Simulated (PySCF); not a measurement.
Gas-phase reaction: 2 Ge3H8 + GeH3Cl ⇌ GeHCl + 6 GeH3

Method: PySCF energies plus ideal-gas RRHO corrections (1 bar). † marks an energy on the PBE0/def2-TZVP geometry and frequencies; other levels use their own. MP2 freezes the core. 6-31G* has spherical d functions here. Open shells (unrestricted): GeH3 (multiplicity 2); the rest are closed-shell singlets. B3LYP is the form with VWN-RPA correlation. Ge: all electrons, no relativistic terms. GeHCl, GeH3: computed as isolated molecules; such fragments, hydroxides, amides, oligomers or adducts are transient or little studied in the gas. MP2 isn't extrapolated to the basis-set limit; its ΔH°(298 K) is 993.3 kJ in def2-SVP and 1068.2 kJ in def2-TZVPP. The harmonic model lacks anharmonicity and excited electronic states, which grow with temperature; levels with a mode under 35 cm⁻¹ are left out. Internal rotation in Ge3H8 is treated as a harmonic vibration of one conformer, which makes the entropy rough.

ΔH° and ΔS° at 298 K: B3LYP/6-31G* 927 kJ, 601 J/K; M06-2X/def2-TZVP† 929 kJ, 606 J/K; MP2/def2-SVP† 993 kJ, 606 J/K; MP2/def2-TZVPP† 1068 kJ, 606 J/K; PBE/def2-SVP 986 kJ, 601 J/K.

**Question.** With the heat capacities included, give log10 K (1 bar) at 500, 1400, 1800, 2000, 2500 K from B3LYP/6-31G*, M06-2X/def2-TZVP†, MP2/def2-SVP†, MP2/def2-TZVPP†, PBE/def2-SVP.

**Answer.** 
```
T (K)  B3LYP/6-31G*  M06-2X/def2-TZVP†  MP2/def2-SVP†  MP2/def2-TZVPP†  PBE/def2-SVP
-----  ------------  -----------------  -------------  ---------------  ------------
500           -65.7              -65.6          -72.3            -80.1         -71.8
1400           -4.9               -4.7           -7.1             -9.9          -7.1
1800            2.3                2.5            0.6             -1.6           0.5
2000            4.7                4.9            3.2              1.3           3.1
2500            9.0                9.2            7.9              6.3           7.7
```
